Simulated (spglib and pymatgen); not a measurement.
# Yb7Al5Ge8: a form to analyse

Yb$_{7}$Al$_{5}$Ge$_{8}$: monoclinic, a = 16.0680 Å, b = 4.2579 Å, c = 12.8566 Å, α = 90.00°, β = 95.68°, γ = 90.00°.

Problem. Give the spacings of the planes (302) and (203) and the angle between them.

Solution. d(302) = 3.909 Å, d(203) = 3.617 Å, angle between normals 20.1°; both lie in the zone [0 -1 0].

Problem. Give the spacings of the planes (212) and (0 -1 2) and the angle between them.

Solution. d(212) = 3.176 Å, d(0 -1 2) = 3.544 Å, angle between normals 108.9°; both lie in the zone [2 -2 -1].

Problem. Compute d for (2 3 -1) and (3 -1 -2) and their interplanar angle.

Solution. d(2 3 -1) = 1.392 Å, d(3 -1 -2) = 3.029 Å, angle between normals 124.2°; both lie in the zone [-7 1 -11].

Structure: Materials Project mp-583724, relaxed with DFT. (spglib and pymatgen; tolerance 0.01 Å.)
